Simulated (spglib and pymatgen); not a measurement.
# Ce$_{4}$In$_{21}$Pd$_{10}$: one structure

Data:

```
Ce4In21Pd10
1.0
   11.83610    -2.21526     0.00000
   11.83610     2.21526     0.00000
  -10.00169     0.00000    14.47157
Ce In Pd
4 21 10
Direct
  0.22930   0.22930   0.32510
  0.77070   0.77070   0.67490
  0.87760   0.87760   0.16650
  0.12240   0.12240   0.83350
  0.50000   0.50000   0.00000
  0.11620   0.11620   0.05250
  0.88380   0.88380   0.94750
  0.45760   0.45760   0.13230
  0.54240   0.54240   0.86770
  0.06510   0.06510   0.29810
  0.93490   0.93490   0.70190
  0.36860   0.36860   0.29900
  0.63140   0.63140   0.70100
  0.98960   0.98960   0.40840
  0.01040   0.01040   0.59160
  0.74890   0.74890   0.20730
  0.25110   0.25110   0.79270
  0.61610   0.61610   0.20490
  0.38390   0.38390   0.79510
  0.60240   0.60240   0.49610
  0.39760   0.39760   0.50390
  0.20240   0.20240   0.50660
  0.79760   0.79760   0.49340
  0.70100   0.70100   0.99890
  0.29900   0.29900   0.00110
  0.24920   0.24920   0.11410
  0.75080   0.75080   0.88590
  0.02430   0.02430   0.11090
  0.97570   0.97570   0.88910
  0.65400   0.65400   0.38690
  0.34600   0.34600   0.61310
  0.86360   0.86360   0.39330
  0.13640   0.13640   0.60670
  0.49480   0.49480   0.31310
  0.50520   0.50520   0.68690
```

### Question
Reduce this cell to its standard setting and name the space group.

### Answer
Monoclinic, point group 2/m, Pearson symbol mS70; the primitive cell holds 35 atoms. Sites, in one of the equivalent choices of origin:

Space group C2/m (No. 12); a = 23.672 Å, b = 4.431 Å, c = 17.591 Å, α = γ = 90.00°, β = 124.65°

```tsv
atom	site	symmetry	x	y	z
Ce	4i	m	0.2293	0.0000	0.3251
Ce	4i	m	0.1224	0.0000	0.8335
In	2b	2/m	0.0000	0.5000	0.0000
In	4i	m	0.1162	0.0000	0.0525
In	4i	m	0.4576	0.0000	0.1323
In	4i	m	0.0651	0.0000	0.2981
In	4i	m	0.3686	0.0000	0.2990
In	4i	m	0.0104	0.0000	0.5916
In	4i	m	0.2489	0.5000	0.2073
In	4i	m	0.1161	0.5000	0.2049
In	4i	m	0.3976	0.0000	0.5039
In	4i	m	0.2024	0.0000	0.5066
In	4i	m	0.2990	0.0000	0.0011
Pd	4i	m	0.2492	0.0000	0.1141
Pd	4i	m	0.0243	0.0000	0.1109
Pd	4i	m	0.3460	0.0000	0.6131
Pd	4i	m	0.1364	0.0000	0.6067
Pd	4i	m	0.4948	0.0000	0.3131
```

Coordinates from mp-1199723 of the Materials Project (computed, not measured). (spglib and pymatgen; tolerance 0.01 Å.)
